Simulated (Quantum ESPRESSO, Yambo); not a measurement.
## Quasiparticle gap of Ba$_{2}$NCl at -0.7 % isotropic strain

```cif
data_Ba2ClN
_chemical_formula_sum 'N1 Cl1 Ba2'
_space_group_name_H-M_alt 'P 1'
_space_group_IT_number 1
_cell_length_a 7.83412
_cell_length_b 7.83412
_cell_length_c 7.83412
_cell_angle_alpha 29.715
_cell_angle_beta 29.715
_cell_angle_gamma 29.715
loop_
_space_group_symop_operation_xyz
  'x, y, z'
loop_
_atom_site_label
_atom_site_type_symbol
_atom_site_fract_x
_atom_site_fract_y
_atom_site_fract_z
_atom_site_occupancy
N1 N 0.50000 0.50000 0.50000 1
Cl1 Cl 0.00000 0.00000 0.00000 1
Ba1 Ba 0.23168 0.23168 0.23168 1
Ba2 Ba 0.76832 0.76832 0.76832 1
```

The PBEsol cell relaxed from Materials Project entry mp-1018099 was given an isotropic strain of -0.7 % on all lattice vectors, and the atoms were relaxed again.

Starting point: norm-conserving PBEsol (Quantum ESPRESSO, 84 Ry, scalar-relativistic). G0W0 in Yambo: 4×4×4 Γ-centred k mesh, 118 bands and a 6 Ry block in the screening, 118 bands in G with the Bruneval-Gonze terminator, plasmon pole fitted at 27.2 eV.

```
Item                                                Result
-------------------------------------------------  -------
PBEsol gap along the band path                     0.84 eV
PBEsol gap between the mesh's edge points (F → F)  0.84 eV
G0W0 gap between the same points                   1.61 eV
```

| k point | band | E PBEsol (eV) | E QP (eV) | shift (eV) | Z |
|---|---|---|---|---|---|
| Γ | VB | -0.73 | -1.12 | -0.39 | 0.77 |
| Γ | CB | 1.85 | 2.27 | 0.42 | 0.83 |
| L | VB | -0.17 | -0.55 | -0.38 | 0.77 |
| L | CB | 1.47 | 1.90 | 0.43 | 0.83 |
| F | VB | 0.00 | -0.38 | -0.38 | 0.77 |
| F | CB | 0.84 | 1.23 | 0.39 | 0.83 |

Energies count from the PBEsol valence-band maximum.

Convergence of the G0W0 settings was not tested.

The structure is a Materials Project entry; no match was found in the copy of COD used, and its stability was not checked.
